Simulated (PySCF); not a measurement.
Gas-phase reaction: C6H6 + 2 H2 → 2 C3H5 (allyl)

Energies from PySCF, thermal terms from the rigid-rotor harmonic-oscillator model, ideal gas at 1 bar. The comparison is the NASA 1993 polynomial table, which mixes measured and estimated data. † marks an energy on the PBE0/def2-TZVP geometry and frequencies; other levels use their own. MP2 freezes the core. 6-31G* has spherical d functions here. Open shells (unrestricted): C3H5 (allyl) (multiplicity 2); the rest are closed-shell singlets. MP2 isn't extrapolated to the basis-set limit. The table's entry may be an old estimate for C3H5 (allyl) (not checked at source). Warning, spin contamination: C3H5 (allyl) (HF/6-31G*, MP2/def2-TZVPP†).

```csv
level,"ΔH°(298 K), kJ"
table,255.1
BLYP/def2-TZVP†,226.3
HF/6-31G*,___
MP2/def2-TZVPP†,___
r2SCAN/def2-TZVP†,___
ωB97X-V/def2-TZVP†,240.7
```

**Question.** Some entries are withheld; supply them.

**Answer.** 
- HF/6-31G*, ΔH°(298 K), kJ: 75.2
- MP2/def2-TZVPP†, ΔH°(298 K), kJ: 344.8
- r2SCAN/def2-TZVP†, ΔH°(298 K), kJ: 217.3
